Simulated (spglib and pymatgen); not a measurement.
LaVO4: a form to analyse

This cell was written in a non-standard basis with a shifted origin.

```
CELL_PARAMETERS angstrom
      9.26122    -2.41573    11.91876
      4.51068    -5.63050     8.41976
      2.90734     2.44830    -6.19667
ATOMIC_POSITIONS crystal
  La 0.05310 0.47245 0.05029
  La 0.05310 0.97245 0.73729
  La 0.70258 0.37911 0.29343
  La 0.70258 0.87911 0.60643
  O  0.69782 0.35932 0.92784
  O  0.05786 0.49224 0.41588
  O  0.53504 0.28509 0.58237
  O  0.98845 0.20177 0.21330
  O  0.26708 0.41909 0.27479
  O  0.22064 0.56647 0.76135
  O  0.69782 0.85932 0.92292
  O  0.05786 0.99224 0.42080
  O  0.98845 0.70177 0.90362
  O  0.76723 0.64979 0.13042
  O  0.53504 0.78509 0.79437
  O  0.48860 0.93247 0.50969
  O  0.76723 0.14979 0.44010
  O  0.48860 0.43247 0.06893
  O  0.26708 0.91909 0.83403
  O  0.22064 0.06647 0.54935
  V  0.56398 0.93839 0.03592
  V  0.19170 0.91317 0.30780
  V  0.56398 0.43839 0.70530
  V  0.19170 0.41317 0.63842
```

Question: Determine the space group and list the independent atoms.

Answer: Monoclinic, point group 2/m, Pearson symbol mP24; the primitive cell holds 24 atoms. Sites, in one of the equivalent choices of origin:

Space group P2₁/c (No. 14); a = 6.7190 Å, b = 7.2695 Å, c = 8.3723 Å, α = γ = 90.00°, β = 125.65°

| atom | site | symmetry | x | y | z |
|---|---|---|---|---|---|
| La | 4e | 1 | 0.1753 | 0.8435 | 0.2781 |
| V | 4e | 1 | 0.3139 | 0.3347 | 0.1987 |
| O | 4e | 1 | 0.6108 | 0.2796 | 0.3825 |
| O | 4e | 1 | 0.3428 | 0.3940 | 0.0165 |
| O | 4e | 1 | 0.1800 | 0.5025 | 0.2535 |
| O | 4e | 1 | 0.1106 | 0.1548 | 0.1134 |

Structure: Materials Project mp-18989, relaxed with DFT. Worked out with spglib and pymatgen to 0.01 Å.
